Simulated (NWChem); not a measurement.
```tsv
	SMILES	formula	geometry optimised at
A	O=C1C=CC=C1	C5H4O	PBE0/def2-SVP
B	C#CC[SiH3]	C3H6Si	B3LYP/6-31G* (spherical d)
C	C#C[C@@H]1C=CO1	C5H4O	PBE0/def2-SVP
D	CC#C[SiH3]	C3H6Si	B3LYP/6-31G* (spherical d)
```

**Question.** Rank by dipole moment, lowest first, as NWChem gives it at r2SCAN/def2-TZVP. Flexible species stand in one conformer each, which need not be the lowest.

**Answer.** B (0.74 D), C (1.17 D), D (1.80 D), A (3.17 D)
